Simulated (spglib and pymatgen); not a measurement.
Simulated powder pattern, Co Kα, λ = 1.79026 Å (kinematic, ideal powder, no thermal factors, no anomalous dispersion; the 14 strongest lines at most, above 1 %, up to 2θ = 90°):

```json
[
 {"2θ (°)": "30.75", "I/Imax (%)": "24"},
 {"2θ (°)": "31.05", "I/Imax (%)": "69"},
 {"2θ (°)": "35.91", "I/Imax (%)": "100"},
 {"2θ (°)": "51.50", "I/Imax (%)": "36"},
 {"2θ (°)": "51.89", "I/Imax (%)": "36"},
 {"2θ (°)": "61.19", "I/Imax (%)": "12"},
 {"2θ (°)": "61.54", "I/Imax (%)": "24"},
 {"2θ (°)": "61.71", "I/Imax (%)": "12"},
 {"2θ (°)": "64.04", "I/Imax (%)": "6.3"},
 {"2θ (°)": "64.72", "I/Imax (%)": "19"},
 {"2θ (°)": "76.14", "I/Imax (%)": "12"},
 {"2θ (°)": "84.78", "I/Imax (%)": "10"},
 {"2θ (°)": "86.86", "I/Imax (%)": "18"},
 {"2θ (°)": "87.47", "I/Imax (%)": "18"}
]
```

Q: Which structure gives this pattern?
A) YbPrS3, Cmcm (No. 63), a = 4.0077 Å, b = 13.9137 Å, c = 8.8767 Å, α = β = γ = 90.00°
B) CsYbS2, P6₃/mmc (No. 194), a = b = 4.2465 Å, c = 15.7190 Å, α = β = 90.00°, γ = 120.00°
C) Yb2MnS4, Fd-3m, origin choice 1 (No. 227), a = b = c = 10.8932 Å, α = β = γ = 90.00°
D) YbTlS2, R-3m, hexagonal axes (No. 166), a = b = 4.0917 Å, c = 20.2579 Å, α = β = 90.00°, γ = 120.00°

A: D, YbTlS2, R-3m, hexagonal axes (No. 166), a = b = 4.0917 Å, c = 20.2579 Å, α = β = 90.00°, γ = 120.00°

Other candidates: CsYbS2, DFT-relaxed, Materials Project mp-1080087; Yb2MnS4, DFT-relaxed, Materials Project mp-20213; YbPrS3, DFT-relaxed, Materials Project mp-1079995.

The structure is the DFT-relaxed one (GGA, GGA+U or r2SCAN) of Materials Project entry mp-16472. By spglib and pymatgen, symprec 0.01 Å.
